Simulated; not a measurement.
# Sc on V(100): change of the work function, part 4 of 5

Aim: the work function of V(100) at several coverages of Sc (hollow site), and the dipole that each adsorbate carries.

Plane-wave DFT, PBE-D3(BJ), built-in PAW (the session's first sound run).

So far, work function, upper face (eV): step 2 (the clean slab) 3.71; step 3 (46 atoms, coverage 0.111 ML, cell 3x3) 3.39; step 4 (21 atoms, coverage 0.25 ML, cell 2x2) 2.96.

## (5) The covered slab, k-mesh 5×5×1, coverage 0.5 ML

System of this step: ScV10 (Sc/V(100)). The cell holds 22 atoms: 20 V and 2 Sc. Its edges and angles: a = 6.040 Å, b = 6.040 Å, c = 26.339 Å, α = 90.0°, β = 90.0°, γ = 90.0°. Vacuum lies along c.

Another coverage, to see how the dipoles act on each other as their distance changes.

File input.yaml:

```yaml
crystal:
  lattice:
    - [6.04, 0.0, 0.0]
    - [0.0, 6.04, 0.0]
    - [0.0, 0.0, 26.3386068317]
  atoms:
    - { symbol: V, position: [0.0, 0.0, 0.3417037225] }
    - { symbol: V, position: [0.25, 0.25, 0.3990340138] }
    - { symbol: V, position: [0.0, 0.0, 0.453435152] }
    - { symbol: V, position: [0.25, 0.25, 0.5104778669] }
    - { symbol: V, position: [0.0, 0.0, 0.5582613262] }
    - { symbol: V, position: [0.0, 0.5, 0.3417037225] }
    - { symbol: V, position: [0.25, 0.75, 0.3990340138] }
    - { symbol: V, position: [0.0, 0.5, 0.453435152] }
    - { symbol: V, position: [0.25, 0.75, 0.5104778669] }
    - { symbol: V, position: [0.0, 0.5, 0.5582613262] }
    - { symbol: V, position: [0.5, 0.0, 0.3417037225] }
    - { symbol: V, position: [0.75, 0.25, 0.3990340138] }
    - { symbol: V, position: [0.5, 0.0, 0.453435152] }
    - { symbol: V, position: [0.75, 0.25, 0.5104778669] }
    - { symbol: V, position: [0.5, 0.0, 0.5582613262] }
    - { symbol: V, position: [0.5, 0.5, 0.3417037225] }
    - { symbol: V, position: [0.75, 0.75, 0.3990340138] }
    - { symbol: V, position: [0.5, 0.5, 0.453435152] }
    - { symbol: V, position: [0.75, 0.75, 0.5104778669] }
    - { symbol: V, position: [0.5, 0.5, 0.5582613262] }
    - { symbol: Sc, position: [0.25, 0.25, 0.6582962775] }
    - { symbol: Sc, position: [0.75, 0.75, 0.6582962775] }
kpoints:
  mp_grid: { grid: [5, 5, 1] }
hamiltonian:
  xc: pbe
  dispersion: d3bj
scf:
  occupations: { method: fermi_dirac, width: 0.1 }
  convergence: { dr2_threshold: 1.0e-08 }
efield:
  axis: 3
  dipole_correction: true
  ramp_position: 0.97
  ramp_width: 0.06
relax:
  f_tol: 0.02
  max_steps: 60
  constraints: [{ sites: [0, 1, 5, 6, 10, 11, 15, 16] }]
output:
  bader: true
  dos: { projected: true, e_range: [-8, 4] }
  write_potential: true
  write_density: true
  volumetric_format: npy
```

On the command line:

```
dft run input.yaml --threads 4 --pin off --max-ram 12288MiB --backend cpu --events-out ev --progress --plain --runs-dir out
```

Numbers of over 12 decimals in the logs are rounded to 6 here.

Log:

```text
[...]
Crystal: 22 atoms, lattice volume = 960.875 Å³
Basis set: ecut = 420 eV, 18765 PW (Γ), exchange–correlation on 90×90×360 points (8 copies of the dense FFT grid, shifted against one another)
Bands: 170, of which v1, the nominal top of the filled ones, is band 141 counted from 1 (140 counted from 0)
Symmetry: 16 space group operations
[...]
2      V      0.1336     0.0012
     3      V     -0.0211     0.0008
     4      V     -0.3936     0.0000
     5      V     -0.0804     0.0002
     6      V      0.0211     0.0003
     7      V      0.1336     0.0012
[...]
18      V     -0.0211     0.0008
    19      V     -0.3936     0.0000
    20     Sc      0.6790     0.0001
    21     Sc      0.6790     0.0001
  estimated error of the sums over rays = 1.1e-3 e
[key lines of the parts left out:]
SCF converged after 9 iterations
Free energy (F): -62519.039376 eV
Fermi energy:    3.155845 eV
Dipole field:    D = 0.047423 V/Å  (p = 0.251823 e·Å, saw-weighted, corrected)
Work function:   Φ+ = 2.5755 eV   Φ− = 3.8245 eV
```

Run time: 6.1 min. Hardware: 4 threads of Arm Neoverse V1, shared host; peak memory 3.7 GiB; 24 min of CPU time.

Step by step:

| step | energy less that of the first step (eV) | largest force component (eV/Å) |
| --- | --- | --- |
| 1 | 0.0000 | 1.6516 |
| 2 | -0.8038 | 1.6978 |
| 3 | -1.5281 | 1.3923 |
| 4 | -1.9874 | 0.6692 |
| 5 | -2.1535 | 0.2498 |
| 6 | -2.1717 | 0.1057 |
| 7 | -2.1736 | 0.0170 |

Forces are held to the 16 operations that the run works with; a distortion that breaks them can't arise in this run.

The atoms that moved most (Å):

| atom | dx | dy | dz | length |
| --- | --- | --- | --- | --- |
| Sc22 | 0.000 | 0.000 | -0.821 | 0.821 |
| Sc21 | 0.000 | 0.000 | -0.821 | 0.821 |
| V19 | 0.000 | 0.000 | 0.056 | 0.056 |
| V4 | 0.000 | 0.000 | 0.056 | 0.056 |
| V14 | 0.000 | 0.000 | -0.040 | 0.040 |
| V9 | 0.000 | 0.000 | -0.040 | 0.040 |
| V10 | 0.000 | 0.000 | 0.011 | 0.011 |
| V5 | 0.000 | 0.000 | 0.011 | 0.011 |

Final coordinates:

```cif
data_structure
_symmetry_space_group_name_H-M 'P 1'
_symmetry_Int_Tables_number 1
_cell_length_a 6.0400
_cell_length_b 6.0400
_cell_length_c 26.3386
_cell_angle_alpha 90.000
_cell_angle_beta 90.000
_cell_angle_gamma 90.000
_cell_volume 960.87
loop_
_atom_site_label
_atom_site_type_symbol
_atom_site_fract_x
_atom_site_fract_y
_atom_site_fract_z
_atom_site_occupancy
V1 V 0.00000 0.00000 0.34170 1
V2 V 0.25000 0.25000 0.39903 1
V3 V 0.00000 0.00000 0.45307 1
V4 V 0.25000 0.25000 0.51261 1
V5 V 0.00000 0.00000 0.55868 1
V6 V 0.00000 0.50000 0.34170 1
V7 V 0.25000 0.75000 0.39903 1
V8 V 0.00000 0.50000 0.45307 1
V9 V 0.25000 0.75000 0.50895 1
V10 V 0.00000 0.50000 0.55868 1
V11 V 0.50000 0.00000 0.34170 1
V12 V 0.75000 0.25000 0.39903 1
V13 V 0.50000 0.00000 0.45307 1
V14 V 0.75000 0.25000 0.50895 1
V15 V 0.50000 0.00000 0.55868 1
V16 V 0.50000 0.50000 0.34170 1
V17 V 0.75000 0.75000 0.39903 1
V18 V 0.50000 0.50000 0.45307 1
V19 V 0.75000 0.75000 0.51261 1
V20 V 0.50000 0.50000 0.55868 1
Sc21 Sc 0.25000 0.25000 0.62711 1
Sc22 Sc 0.75000 0.75000 0.62711 1
```

The density of states has structure finer than the step of the table below, so its rows give means over 0.25 eV, whole bins alone (the curve runs from -8 to 1.35 eV). Peaks (eV: height): -1.380: 55.8, -1.230: 55.5, -0.900: 72.5, 0.240: 62.7, 0.510: 63.4, 1.230: 62.8, 1.290: 66.4.

Density of states against energy, zero at the Fermi level; means over each step:

energy (eV), density of states (states/eV a cell) and a bar:
```
    -6.50        0.0 
    -6.25        0.2 
    -6.00        1.4 #
    -5.75        1.3 #
    -5.50        2.2 #
    -5.25        1.4 #
    -5.00        0.9 #
    -4.75        3.2 ##
    -4.50        3.3 ##
    -4.25        3.8 ##
    -4.00        4.7 ###
    -3.75        4.3 ###
    -3.50        6.4 ####
    -3.25        9.2 ######
    -3.00       17.6 ###########
    -2.75       23.2 ##############
    -2.50       27.5 #################
    -2.25       26.2 ################
    -2.00       24.8 ###############
    -1.75       25.1 ################
    -1.50       26.6 ################
    -1.25       37.1 #######################
    -1.00       48.4 ##############################
    -0.75       35.5 ######################
    -0.50       37.4 #######################
    -0.25       31.8 ####################
     0.00       34.1 #####################
     0.25       42.1 ##########################
     0.50       43.3 ###########################
     0.75       23.7 ###############
     1.00       19.8 ############
```

The relaxation took 7 steps and lowered the energy by 2.2 eV; the largest force on the free atoms ends at 0.017 eV/Å.

The covered face has 2.58 eV, -1.14 eV against the clean one; the bare back face has moved by -0.00 eV, a measure of how thin the slab is.

## (6) The covered slab, k-mesh 10×10×1, coverage 1 ML

System of this step: ScV5 (Sc/V(100)). The cell holds 6 atoms: 5 V and 1 Sc. Its edges and angles: a = 3.020 Å, b = 3.020 Å, c = 26.339 Å, α = 90.0°, β = 90.0°, γ = 90.0°. Vacuum lies along c.

Another coverage, to see how the dipoles act on each other as their distance changes.

input.yaml, the sections that differ from step 5:

```yaml
crystal:
  lattice:
    - [3.02, 0.0, 0.0]
    - [0.0, 3.02, 0.0]
    - [0.0, 0.0, 26.3386068317]
  atoms:
    - { symbol: V, position: [0.0, 0.0, 0.3417037225] }
    - { symbol: V, position: [0.5, 0.5, 0.3990340138] }
    - { symbol: V, position: [0.0, 0.0, 0.453435152] }
    - { symbol: V, position: [0.5, 0.5, 0.5104778669] }
    - { symbol: V, position: [0.0, 0.0, 0.5582613262] }
    - { symbol: Sc, position: [0.5, 0.5, 0.6582962775] }
kpoints:
  mp_grid: { grid: [10, 10, 1] }
relax:
  f_tol: 0.02
  max_steps: 60
  constraints: [{ sites: [0, 1] }]
output:
  bader: true
  write_potential: true
  write_density: true
  volumetric_format: npy
# hamiltonian, scf, efield: as in step 5
```

Log:

```text
[...]
Crystal: 6 atoms, lattice volume = 240.219 Å³
Basis set: ecut = 420 eV, 4617 PW (Γ), exchange–correlation on 48×48×360 points (8 copies of the dense FFT grid, shifted against one another)
Bands: 46, of which v1, the nominal top of the filled ones, is band 38 counted from 1 (37 counted from 0)
Symmetry: 8 space group operations
[...]
- { symbol: V, position: [0, 0.0, 0.560706] }
    - { symbol: Sc, position: [0.5, 0.5, 0.629242] }
--- Bader charges: 6 sites ---
  site symbol  charge [e]  shift [e]
     0      V     -0.0805     0.0002
     1      V      0.0051     0.0004
     2      V      0.1024     0.0007
     3      V     -0.0037     0.0006
     4      V     -0.7382     0.0001
     5     Sc      0.7149     0.0000
  estimated error of the sums over rays = 6.5e-4 e
[key lines of the parts left out:]
SCF converged after 9 iterations
Free energy (F): -16698.531632 eV
Fermi energy:    3.568849 eV
Dipole field:    D = 0.022492 V/Å  (p = 0.029859 e·Å, saw-weighted, corrected)
Work function:   Φ+ = 3.2299 eV   Φ− = 3.8224 eV
```

The job ended after 60 s (4 threads; peak memory 0.66 GiB; 3.9 min of CPU time).

The steps of the relaxation:

| step | energy less that of the first step (eV) | largest force component (eV/Å) |
| --- | --- | --- |
| 1 | 0.0000 | 1.1634 |
| 2 | -0.3201 | 1.1976 |
| 3 | -0.6062 | 0.9628 |
| 4 | -0.7377 | 0.3255 |
| 5 | -0.7720 | 0.3622 |
| 6 | -0.7801 | 0.0332 |
| 7 | -0.7802 | 0.0025 |

Forces are held to the 8 operations that the run works with; a distortion that breaks them can't arise in this run.

The atoms that moved most (Å):

| atom | dx | dy | dz | length |
| --- | --- | --- | --- | --- |
| Sc6 | 0.000 | 0.000 | -0.765 | 0.765 |
| V5 | 0.000 | 0.000 | 0.064 | 0.064 |

Final coordinates:

```cif
data_structure
_symmetry_space_group_name_H-M 'P 1'
_symmetry_Int_Tables_number 1
_cell_length_a 3.0200
_cell_length_b 3.0200
_cell_length_c 26.3386
_cell_angle_alpha 90.000
_cell_angle_beta 90.000
_cell_angle_gamma 90.000
_cell_volume 240.22
loop_
_atom_site_label
_atom_site_type_symbol
_atom_site_fract_x
_atom_site_fract_y
_atom_site_fract_z
_atom_site_occupancy
V1 V 0.00000 0.00000 0.34170 1
V2 V 0.50000 0.50000 0.39903 1
V3 V 0.00000 0.00000 0.45328 1
V4 V 0.50000 0.50000 0.51033 1
V5 V 0.00000 0.00000 0.56071 1
Sc6 Sc 0.50000 0.50000 0.62924 1
```

The relaxation took 7 steps and lowered the energy by 0.78 eV; the largest force on the free atoms ends at 0.0025 eV/Å.

The covered face has 3.23 eV, -0.48 eV against the clean one; the bare back face has moved by -0.01 eV, a measure of how thin the slab is.

## (7) Work function against coverage

This step: plane-wave DFT, PBE-D3(BJ), built-in PAW; work function against coverage.

The runs are now put side by side.

Numbers from this step:

| Quantity | Value |
| --- | --- |
| work function of the clean face | 3.712 eV |
| largest change of the work function | -1.137 eV |

The work function of the covered face by coverage:

| coverage (adsorbates/nm²) | work function of the covered face (eV) |
| --- | --- |
| 0.00 | 3.71 |
| 1.22 | 3.39 |
| 2.74 | 2.96 |
| 5.48 | 2.58 |
| 10.96 | 3.23 |

The dipole per adsorbate comes from the change of the cell's dipole. Coverage, by row:

| coverage (1/nm²) | coverage (ML) | work function (eV) | change (eV) | dipole per adsorbate, positive end outwards (debye) | mean height of the added atoms over the highest substrate atom (Å) |
| --- | --- | --- | --- | --- | --- |
| 1.218 | 0.1111 | 3.386 | -0.326 | 0.723 | 1.615 |
| 2.741 | 0.25 | 2.963 | -0.7493 | 0.725 | 1.674 |
| 5.482 | 0.5 | 2.575 | -1.137 | 0.549 | 1.802 |
| 10.96 | 1 | 3.23 | -0.4825 | 0.115 | 1.805 |

## (8) The 0.25 ML cell at another level of theory, cutoff 500 eV, functional r2SCAN

This step: plane-wave DFT, r2SCAN, built-in PAW.

System of this step: ScV20 (Sc/V(100)). The cell holds 21 atoms: 20 V and 1 Sc. Cell: a = 6.040 Å, b = 6.040 Å, c = 26.339 Å, α = 90.0°, β = 90.0°, γ = 90.0°. Vacuum lies along c.

The geometry is kept and the functional is r2SCAN; other changes against the main runs: cutoff 420 → 500 and no dispersion term, which doesn't act on the electrons.

File input.yaml:

```yaml
crystal:
  lattice:
    - [6.04, 0.0, 0.0]
    - [0.0, 6.04, 0.0]
    - [0.0, 0.0, 26.3386068317]
  atoms:
    - { symbol: V, position: [0.0, 0.0, 0.3417037225] }
    - { symbol: V, position: [0.25, 0.25, 0.3990340138] }
    - { symbol: V, position: [0.0017922238, 0.0017922238, 0.4530398389] }
    - { symbol: V, position: [0.25, 0.25, 0.5138875558] }
    - { symbol: V, position: [-0.0102044236, -0.0102044236, 0.5585246411] }
    - { symbol: V, position: [0.0, 0.5, 0.3417037225] }
    - { symbol: V, position: [0.25, 0.75, 0.3990340138] }
    - { symbol: V, position: [0.0017922238, 0.4982077762, 0.4530398389] }
    - { symbol: V, position: [0.25, 0.75, 0.5097129686] }
    - { symbol: V, position: [-0.0102044236, 0.5102044236, 0.5585246411] }
    - { symbol: V, position: [0.5, 0.0, 0.3417037225] }
    - { symbol: V, position: [0.75, 0.25, 0.3990340138] }
    - { symbol: V, position: [0.4982077762, 0.0017922238, 0.4530398389] }
    - { symbol: V, position: [0.75, 0.25, 0.5097129686] }
    - { symbol: V, position: [0.5102044236, -0.0102044236, 0.5585246411] }
    - { symbol: V, position: [0.5, 0.5, 0.3417037225] }
    - { symbol: V, position: [0.75, 0.75, 0.3990340138] }
    - { symbol: V, position: [0.4982077762, 0.4982077762, 0.4530398389] }
    - { symbol: V, position: [0.75, 0.75, 0.5084944006] }
    - { symbol: V, position: [0.5102044236, 0.5102044236, 0.5585246411] }
    - { symbol: Sc, position: [0.25, 0.25, 0.6220924682] }
kpoints:
  mp_grid: { grid: [5, 5, 1] }
hamiltonian:
  xc: r2scan
scf:
  occupations: { method: fermi_dirac, width: 0.1 }
  convergence: { dr2_threshold: 1.0e-08 }
efield:
  axis: 3
  dipole_correction: true
  ramp_position: 0.97
  ramp_width: 0.06
output:
  write_potential: true
  write_density: true
  volumetric_format: npy
```

Log:

```text
[...]
Crystal: 21 atoms, lattice volume = 960.875 Å³
Basis set: ecut = 500 eV, 24393 PW (Γ), exchange–correlation on 180×180×800 points (64 copies of the dense FFT grid, shifted against one another)
Bands: 163, of which v1, the nominal top of the filled ones, is band 136 counted from 1 (135 counted from 0)
Symmetry: 8 space group operations
[...]
k-points: 6 of 25
[...]
SCF iter   1: F=—  HF=-60469.433496 eV  |F-HF|=—  |Δ(HF+E_count)|=         —  Δρ=2.24e-2  dr2=4.83e1  dr2_τ=5.03e-1  ethr=1.77e-3  p=0.299 e·Å  D=5.63e-2 V/Å  ΔV_dip=-1.48 eV  dr2_dipole=1.74e1  V_vac-E_F(+/−)=2.35/3.83 eV  ⟨swp⟩=10.5  Hψ=4564  notcnv=0
[...]
SCF iter  12: F=-60469.427053 eV  HF=-60469.427053 eV  |F-HF|=3.83e-9  |Δ(HF+E_count)|=   2.81e-8  Δρ=7.71e-7  dr2=8.37e-9  dr2_τ=2.82e-10  ethr=3.69e-12  p=0.182 e·Å  D=3.43e-2 V/Å  ΔV_dip=-0.90 eV  dr2_dipole=2.29e-10  V_vac-E_F(+/−)=2.93/3.83 eV  ⟨swp⟩=8.8  Hψ=3914  notcnv=0
SCF 1 converged in 12 iterations: F = -60469.427053 eV  dr2 = 8.37e-9
[...]
SCF converged after 12 iterations
Free energy (F): -60469.427053 eV
[...]
Internal energy: -60468.545224 eV  (E = F + TS)
E sigma→0 (E₀):  -60468.986139 eV
Entropy (-TS):   -0.881828 eV (-41.992 meV/atom)
Fermi energy:    2.689686 eV
Dipole field:    D = 0.034359 V/Å  (p = 0.182450 e·Å, saw-weighted, corrected)
Work function:   Φ+ = 2.9295 eV   Φ− = 3.8345 eV
[...]
--- Band table (eV; the first three rows and the last of 6) ---
  k-point 0: bands = [... 132 lower, 2.6959, 2.8160, 2.9742, 2.9742, 2.9762, 3.1150, 3.1183, 3.1183, ... 23 higher]
  k-point 1: bands = [... 132 lower, 2.5887, 2.6257, 2.7048, 2.9246, 3.0150, 3.0201, 3.0820, 3.1632, ... 23 higher]
  k-point 2: bands = [... 132 lower, 2.4957, 2.5957, 2.6167, 2.6968, 2.7025, 2.8037, 2.8918, 2.9545, ... 23 higher]
  k-point 5: bands = [... 132 lower, 2.1741, 2.1916, 2.2189, 2.4728, 2.6607, 2.7839, 2.8238, 2.8815, ... 23 higher]
```

It took 1.8 min on 4 threads; peak memory 5.2 GiB; 7.2 min of CPU time.

This step gave:

| Item | Value |
| --- | --- |
| energy at zero smearing | -60468.9861 eV |
| work function, upper face | 2.929 eV |
| work function, lower face | 3.834 eV |
| dipole along the normal | 0.1824 e·Å |
| step between the vacuum levels | -0.9050 eV |

The work function comes to 2.93 eV, -0.03 eV from the first level.

## (9) The 0.25 ML cell at another level of theory, cutoff 420 eV, functional LDA

This step: plane-wave DFT, LDA, built-in PAW.

The geometry is kept and the functional is LDA; other changes against the main runs: no dispersion term, which doesn't act on the electrons.

input.yaml, as its differences from that of step 8:

```diff
@@ -30,3 +30,3 @@
 hamiltonian:
-  xc: r2scan
+  xc: lda
 scf:
```

Log:

```text
[...]
Crystal: 21 atoms, lattice volume = 960.875 Å³
Basis set: ecut = 420 eV, 18765 PW (Γ)
Bands: 163, of which v1, the nominal top of the filled ones, is band 136 counted from 1 (135 counted from 0)
Symmetry: 8 space group operations
[...]
k-points: 6 of 25
[...]
SCF iter   1: F=—  HF=-59284.796862 eV  |F-HF|=—  |Δ(HF+E_count)|=         —  Δρ=2.35e-2  dr2=6.15e1  ethr=1.77e-3  p=0.299 e·Å  D=5.63e-2 V/Å  ΔV_dip=-1.48 eV  dr2_dipole=2.12e1  V_vac-E_F(+/−)=2.78/4.27 eV  ⟨swp⟩=9.7  Hψ=4438  notcnv=0
[...]
SCF iter  11: F=-59284.061953 eV  HF=-59284.061953 eV  |F-HF|=3.22e-8  |Δ(HF+E_count)|=   1.31e-8  Δρ=5.71e-7  dr2=4.40e-9  ethr=3.69e-12  p=0.177 e·Å  D=3.34e-2 V/Å  ΔV_dip=-0.88 eV  dr2_dipole=6.72e-10  V_vac-E_F(+/−)=3.19/4.07 eV  ⟨swp⟩=10.5  Hψ=3332  notcnv=0
SCF 1 converged in 11 iterations: F = -59284.061953 eV  dr2 = 4.40e-9
[...]
SCF converged after 11 iterations
Free energy (F): -59284.061953 eV
[...]
Internal energy: -59283.052118 eV  (E = F + TS)
E sigma→0 (E₀):  -59283.557035 eV
Entropy (-TS):   -1.009835 eV (-48.087 meV/atom)
Fermi energy:    2.420279 eV
Dipole field:    D = 0.033434 V/Å  (p = 0.177539 e·Å, saw-weighted, corrected)
Work function:   Φ+ = 3.1884 eV   Φ− = 4.0690 eV
[...]
--- Band table (eV; the first three rows and the last of 6) ---
  k-point 0: bands = [... 132 lower, 2.4352, 2.5221, 2.6613, 2.6613, 2.6845, 2.7951, 2.7951, 2.8008, ... 23 higher]
  k-point 1: bands = [... 132 lower, 2.3002, 2.3594, 2.4070, 2.6145, 2.7143, 2.7578, 2.7962, 2.8510, ... 23 higher]
  k-point 2: bands = [... 132 lower, 2.2590, 2.3502, 2.3733, 2.4060, 2.4888, 2.5016, 2.6262, 2.7041, ... 23 higher]
  k-point 5: bands = [... 132 lower, 1.9595, 1.9631, 1.9705, 2.2276, 2.3978, 2.4999, 2.5127, 2.5322, ... 23 higher]
```

It took 58 s on 4 threads; peak memory 3.3 GiB; 3.8 min of CPU time.

Numbers from this step:

* energy at zero smearing: -59283.5570 eV
* work function, upper face: 3.188 eV
* work function, lower face: 4.069 eV
* dipole along the normal: 0.1775 e·Å
* step between the vacuum levels: -0.8806 eV

The work function comes to 3.19 eV, +0.23 eV from the first level.

## (10) The 0.25 ML cell at another level of theory, cutoff 420 eV, functional PBEsol

This step: plane-wave DFT, PBEsol, built-in PAW.

The geometry is kept and the functional is PBEsol; other changes against the main runs: no dispersion term, which doesn't act on the electrons.

input.yaml, as its differences from that of step 9:

```diff
@@ -30,3 +30,3 @@
 hamiltonian:
-  xc: lda
+  xc: pbesol
 scf:
```

Log:

```text
[...]
Crystal: 21 atoms, lattice volume = 960.875 Å³
Basis set: ecut = 420 eV, 18765 PW (Γ)
Bands: 163, of which v1, the nominal top of the filled ones, is band 136 counted from 1 (135 counted from 0)
Symmetry: 8 space group operations
[...]
k-points: 6 of 25
[...]
k-point 0: bands = [... 132 lower, 2.6129, 2.7167, 2.8549, 2.8549, 2.8575, 2.9780, 2.9891, 2.9891, ... 23 higher]
  k-point 1: bands = [... 132 lower, 2.4913, 2.5387, 2.5993, 2.8052, 2.9063, 2.9409, 2.9558, 3.0398, ... 23 higher]
  k-point 2: bands = [... 132 lower, 2.4226, 2.5352, 2.5374, 2.5937, 2.6536, 2.6903, 2.8038, 2.8811, ... 23 higher]
  k-point 5: bands = [... 132 lower, 2.1260, 2.1357, 2.1494, 2.4065, 2.5764, 2.6844, 2.6993, 2.7220, ... 23 higher]
[key lines of the parts left out:]
SCF converged after 12 iterations
Free energy (F): -59804.236880 eV
Fermi energy:    2.600122 eV
Dipole field:    D = 0.033922 V/Å  (p = 0.180131 e·Å, saw-weighted, corrected)
Work function:   Φ+ = 3.0103 eV   Φ− = 3.9038 eV
```

Elapsed: 60 s, on 4 threads; peak memory 3.3 GiB; 4 min of CPU time.

The work function comes to 3.01 eV, +0.05 eV from the first level.

## (11) The series together

Times are for 4 threads of Arm Neoverse V1, shared host. The runs compared:

| no. | functional | work function, upper face (eV) | dipole along the normal (e·Å) | time | memory (GiB) |
| --- | --- | --- | --- | --- | --- |
| 1 | r2scan | 2.929 | 0.1824 | 1.8 min | 5.2 |
| 2 | lda | 3.188 | 0.1775 | 58 s | 3.3 |
| 3 | pbesol | 3.010 | 0.1801 | 60 s | 3.3 |

[end of part 4 of 5]

[Logs are printed without paths, hosts, clocks, repeated set-up lines and the standing remarks that a program may print on its own settings, such as how far it seeks lower states.]

[Hosts, paths, dates, database ids (printed as entryN), source tags and the programs' standing remarks are cut or masked in the printed files.]

[Maps of the electrostatic potential energy from the program leave out the sawtooth potential of an applied field or a dipole correction, so their vacuum need not be flat; planar profiles and work functions include it.]

[The density of states shown here was stored with 400 of the rows of the run's finer table, so its peaks can read low, often by over a quarter, or be missed, and its means over a window can be off by a tenth or more.]
